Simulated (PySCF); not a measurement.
Gas-phase reaction: WOCl4 + 4 F = WOF4 + 4 Cl

Computed with PySCF and rigid-rotor harmonic-oscillator thermochemistry at 1 bar. † marks an energy on the PBE0/def2-TZVP geometry and frequencies. MP2 and CCSD(T) freeze the core. Open shells (unrestricted): F (multiplicity 2, electronic degeneracy 6), Cl (multiplicity 2, electronic degeneracy 6); the rest are closed-shell singlets. Spin-orbit splitting is ignored; it lowers the true energy and changes the entropy of F, Cl. W: scalar-relativistic def2 core potential, no spin-orbit coupling. MP2 isn't extrapolated to the basis-set limit; its ΔH°(298 K) is -664.0 kJ in def2-SVP and -622.4 kJ in def2-TZVPP. CCSD(T) isn't extrapolated to the basis-set limit. The harmonic model lacks anharmonicity and excited electronic states, which grow with temperature; levels with a mode under 35 cm⁻¹ are left out. Soft modes under 120 cm⁻¹ make the harmonic entropy rough for WOCl4, WOF4. Warning, large T1 diagnostic: WOCl4, WOF4 (CCSD(T)/def2-SVP†).

ΔH° and ΔS° at 298 K: BLYP/def2-TZVP† -712 kJ, -17 J/K; CCSD(T)/def2-SVP† -641 kJ, -17 J/K; HF/def2-TZVP† -446 kJ, -17 J/K; MP2/def2-SVP† -664 kJ, -17 J/K.

### Question
With the heat capacities included, give log10 K (1 bar) at 800, 1600, 1800, 2000, 2500 K from BLYP/def2-TZVP†, CCSD(T)/def2-SVP†, HF/def2-TZVP†, MP2/def2-SVP†.

### Answer
| T (K) | BLYP/def2-TZVP† | CCSD(T)/def2-SVP† | HF/def2-TZVP† | MP2/def2-SVP† |
|---|---|---|---|---|
| 800 | 45.4 | 40.8 | 28.0 | 42.3 |
| 1600 | 22.0 | 19.7 | 13.3 | 20.5 |
| 1800 | 19.4 | 17.4 | 11.7 | 18.0 |
| 2000 | 17.3 | 15.5 | 10.4 | 16.1 |
| 2500 | 13.6 | 12.1 | 8.0 | 12.6 |
